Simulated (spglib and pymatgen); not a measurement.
**K$_{2}$MnSe$_{2}$ in Ibam**

Space group Ibam (No. 72); a = 7.076 Å, b = 13.239 Å, c = 6.523 Å, α = β = γ = 90.00°

| atom | site | symmetry | x | y | z |
|---|---|---|---|---|---|
| K | 8j | ..m | 0.1661 | 0.3544 | 0.0000 |
| Mn | 4a | 222 | 0.0000 | 0.0000 | 0.2500 |
| Se | 8j | ..m | 0.1976 | 0.1058 | 0.0000 |

Problem. Do the factor-group analysis of the Γ-point phonons.

Solution. Point group mmm, 10 atoms in the primitive cell, 30 modes. Γ = 4Ag + 5B1g + 3B2g + 3B3g + 2Au + 3B1u + 5B2u + 5B3u. Acoustic: B1u + B2u + B3u. IR active: 2B1u + 4B2u + 4B3u. Raman active: 4Ag + 5B1g + 3B2g + 3B3g. Silent: 2Au. (Labels as in phonopy's character tables, standard setting.)

Structure: Materials Project mp-8716, relaxed with DFT. (spglib and pymatgen; tolerance 0.01 Å.)
